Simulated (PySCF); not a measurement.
Gas-phase reaction: Ga₂H₆ + 2 CH₃NH₂ + 2 H₂ ⇌ 2 GaH₃.NH₃ + 2 CH₄

Energies from PySCF, thermal terms from the rigid-rotor harmonic-oscillator model, ideal gas at 1 bar. † marks an energy on the PBE0/def2-TZVP geometry and frequencies; other levels use their own. CCSD(T) freezes the core. All species are closed-shell singlets. B3LYP is the form with VWN-RPA correlation. Ga: all electrons, no relativistic terms. Adducts (GaH₃.NH₃) have no counterpoise correction, and HF, PBE, BLYP, B3LYP and PBE0 lack dispersion. Ga₂H₆, GaH₃.NH₃: computed as isolated molecules; such fragments, hydroxides, amides, oligomers or adducts are transient or little studied in the gas. CCSD(T) isn't extrapolated to the basis-set limit; its ΔH°(298 K) is -296.2 kJ in def2-SVP and -268.4 kJ in def2-TZVPP. The harmonic model lacks anharmonicity and excited electronic states, which grow with temperature; levels with a mode under 35 cm⁻¹ are left out. Internal rotation in CH₃NH₂ is treated as a harmonic vibration of one conformer, which makes the entropy rough. Soft modes under 120 cm⁻¹ make the harmonic entropy rough for GaH₃.NH₃.

ΔH° and ΔS° at 298 K: B3LYP/def2-TZVP† -262 kJ, -99 J/K; CCSD(T)/def2-TZVPP† -268 kJ, -99 J/K; PBE/def2-SVP -270 kJ, -99 J/K; PBE/def2-TZVP† -246 kJ, -99 J/K; PBE0/def2-TZVP -260 kJ, -99 J/K; r2SCAN/def2-TZVP† -261 kJ, -99 J/K.

**Question.** With the heat capacities included, give log10 K (1 bar) at 600, 800, 1400, 1600, 2500 K from B3LYP/def2-TZVP†, CCSD(T)/def2-TZVPP†, PBE/def2-SVP, PBE/def2-TZVP†, PBE0/def2-TZVP, r2SCAN/def2-TZVP†.

**Answer.** 
```csv
T (K),B3LYP/def2-TZVP†,CCSD(T)/def2-TZVPP†,PBE/def2-SVP,PBE/def2-TZVP†,PBE0/def2-TZVP,r2SCAN/def2-TZVP†
600,17.5,18.1,18.2,16.2,17.3,17.5
800,11.7,12.1,12.3,10.7,11.6,11.7
1400,4.1,4.4,4.5,3.6,4.1,4.1
1600,2.9,3.1,3.2,2.4,2.8,2.9
2500,-0.3,-0.2,-0.1,-0.6,-0.3,-0.3
```
